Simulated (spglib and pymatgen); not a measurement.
## Sr2Li3NbN4 structure problem

Space group Pnnm (No. 58); a = 8.748 Å, b = 9.034 Å, c = 7.056 Å, α = β = γ = 90.00°

| atom | site | symmetry | x | y | z |
|---|---|---|---|---|---|
| Li | 8h | 1 | 0.0178 | 0.3654 | 0.2375 |
| Li | 4g | ..m | 0.2053 | 0.4218 | 0.0000 |
| Sr | 4g | ..m | 0.2433 | 0.7543 | 0.0000 |
| Sr | 4e | ..2 | 0.0000 | 0.0000 | 0.2595 |
| Nb | 4g | ..m | 0.2855 | 0.1377 | 0.0000 |
| N | 8h | 1 | 0.3020 | 0.0189 | 0.2348 |
| N | 4g | ..m | 0.0721 | 0.2211 | 0.0000 |
| N | 4g | ..m | 0.4533 | 0.2844 | 0.0000 |

Primitive lattice vectors (Å):
```
8.7482  0.0000  0.0000
0.0000  9.0344  0.0000
0.0000  0.0000  7.0563
```

Problem. Give the reciprocal lattice vectors (with 2π) and the volume of the Brillouin zone.

Solution. rows in 1/Å:
```
0.7182  0.0000  0.0000
0.0000  0.6955  0.0000
0.0000  0.0000  0.8904
```

Zone volume 0.4448 Å⁻³.

Problem. How many irreducible k-points remain of a Γ-centred 4×4×5 mesh, with time reversal?

Solution. 27 of 80.

The structure is the DFT-relaxed one (GGA, GGA+U or r2SCAN) of Materials Project entry mp-541568. (spglib and pymatgen; tolerance 0.01 Å.)
